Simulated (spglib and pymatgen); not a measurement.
Space group C2/c (No. 15); a = 13.2267 Å, b = 7.4964 Å, c = 14.3107 Å, α = γ = 90.00°, β = 116.46°

| atom | site | symmetry | x | y | z |
|---|---|---|---|---|---|
| Tl | 8f | 1 | 0.1367 | 0.6632 | 0.0465 |
| Hg | 4e | 2 | 0.0000 | 0.1119 | 0.2500 |
| Hg | 8f | 1 | 0.3355 | 0.1351 | 0.1516 |
| Te | 8f | 1 | 0.1678 | 0.3454 | 0.2336 |
| Te | 8f | 1 | 0.4192 | 0.3853 | 0.0655 |

**Question.** Expand the sites to the full conventional cell.

**Answer.** 36 atoms, in fractional coordinates:

| atom | x | y | z |
|---|---|---|---|
| Tl | 0.1367 | 0.3368 | 0.5465 |
| Tl | 0.1367 | 0.6632 | 0.0465 |
| Tl | 0.3633 | 0.1632 | 0.4535 |
| Tl | 0.3633 | 0.8368 | 0.9535 |
| Tl | 0.6367 | 0.1632 | 0.0465 |
| Tl | 0.6367 | 0.8368 | 0.5465 |
| Tl | 0.8633 | 0.3368 | 0.9535 |
| Tl | 0.8633 | 0.6632 | 0.4535 |
| Hg | 0.0000 | 0.1119 | 0.2500 |
| Hg | 0.0000 | 0.8881 | 0.7500 |
| Hg | 0.5000 | 0.3881 | 0.7500 |
| Hg | 0.5000 | 0.6119 | 0.2500 |
| Hg | 0.1645 | 0.3649 | 0.8484 |
| Hg | 0.1645 | 0.6351 | 0.3484 |
| Hg | 0.3355 | 0.1351 | 0.1516 |
| Hg | 0.3355 | 0.8649 | 0.6516 |
| Hg | 0.6645 | 0.1351 | 0.3484 |
| Hg | 0.6645 | 0.8649 | 0.8484 |
| Hg | 0.8355 | 0.3649 | 0.6516 |
| Hg | 0.8355 | 0.6351 | 0.1516 |
| Te | 0.1678 | 0.3454 | 0.2336 |
| Te | 0.1678 | 0.6546 | 0.7336 |
| Te | 0.3322 | 0.1546 | 0.7664 |
| Te | 0.3322 | 0.8454 | 0.2664 |
| Te | 0.6678 | 0.1546 | 0.7336 |
| Te | 0.6678 | 0.8454 | 0.2336 |
| Te | 0.8322 | 0.3454 | 0.2664 |
| Te | 0.8322 | 0.6546 | 0.7664 |
| Te | 0.0808 | 0.1147 | 0.9345 |
| Te | 0.0808 | 0.8853 | 0.4345 |
| Te | 0.4192 | 0.3853 | 0.0655 |
| Te | 0.4192 | 0.6147 | 0.5655 |
| Te | 0.5808 | 0.3853 | 0.4345 |
| Te | 0.5808 | 0.6147 | 0.9345 |
| Te | 0.9192 | 0.1147 | 0.5655 |
| Te | 0.9192 | 0.8853 | 0.0655 |

Coordinates from mp-1190100 of the Materials Project (computed, not measured). Worked out with spglib and pymatgen to 0.01 Å.
